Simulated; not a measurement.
Input for the program: R-CCSD(T)/aug-cc-pV(T+d)Z on C2H3N (SMILES CC#N). Files ending in .json are basis or fitting sets from the Basis Set Exchange.

Input for the program:
```yaml
crystal:
  periodic: [false, false, false]
  atoms:
    - {symbol: C, position_ang: [1.26105324, 0.30464912, 3.87875165]}
    - {symbol: C, position_ang: [-0.05282691, -0.15783974, 3.46388787]}
    - {symbol: N, position_ang: [-1.08964044, -0.51895178, 3.12276292]}
    - {symbol: H, position_ang: [1.85737035, -0.53249550, 4.24231087]}
    - {symbol: H, position_ang: [1.76769817, 0.76135986, 3.02796473]}
    - {symbol: H, position_ang: [1.16605976, 1.04239182, 4.67581539]}
basis:
  gaussian:
    orbitals: aug-cc-pV_T+d_Z.json
magnetization: {spin_polarized: false}
correlation: {method: ccsd_t, electrons: outside_noble_gas}
scf: {lower_state_search: off}
```

Output:

```
WARN dft: RAYON_NUM_THREADS=1 ignored (pool sized by the plan → 1); use --threads N
Functional definition: HF
these checks for a lower state are left out or cut short: stability, starts, cluster_reference, orbital_swaps, neighbouring_geometries, increment
integrals: 0.92 GiB planned
1187 factors; integrals over basis functions are off by at most 7.2e-4 eV
mean field: 0.50 GiB planned
mean field evaluation 1: about -3588.5113 eV, gradient 3.2e1 eV
mean field evaluation 2: about -3588.5154 eV, gradient 3.2e1 eV
mean field evaluation 4: about -3591.1521 eV, gradient 4.8e0 eV
mean field evaluation 8: about -3591.2303 eV, gradient 2.9e-1 eV
mean field -3591.23071150 eV, -131.9752944239 hartree, gradient 2.6e-6 eV, S^2 0.000000; 0 other end points of the search recorded, 0 dependent functions left out
3 core orbitals not correlated
reference -3591.23071150 eV, -131.9752944239 hartree; 8, 8 occupied and 196, 196 virtual orbitals, 1187 factors
second order -14.20570803 eV of doubles, -0.00000000 eV of singles
coupled cluster: 1.18 GiB planned
cycle   1  -14.06038592 eV  change    1.5e-1 eV  update   9.1e-2
cycle   2  -14.48126110 eV  change   -4.2e-1 eV  update   2.8e-2
cycle   3  -14.57083128 eV  change   -9.0e-2 eV  update   1.2e-2
cycle   4  -14.56840126 eV  change    2.4e-3 eV  update   3.1e-3
cycle   5  -14.57099122 eV  change   -2.6e-3 eV  update   1.3e-3
cycle   6  -14.57135126 eV  change   -3.6e-4 eV  update   2.8e-4
cycle   7  -14.57136710 eV  change   -1.6e-5 eV  update   8.3e-5
cycle   8  -14.57141082 eV  change   -4.4e-5 eV  update   2.4e-5
cycle   9  -14.57142388 eV  change   -1.3e-5 eV  update   8.3e-6
perturbative correction -0.69929266 eV, -0.0256985312 hartree
Total energy: -3606.50142803 eV, -132.5364829058 hartree
Checks for a lower state left out: stability, starts, cluster_reference, orbital_swaps, neighbouring_geometries, increment
```

The run converged.

Cost: very roughly 4 core-minutes.
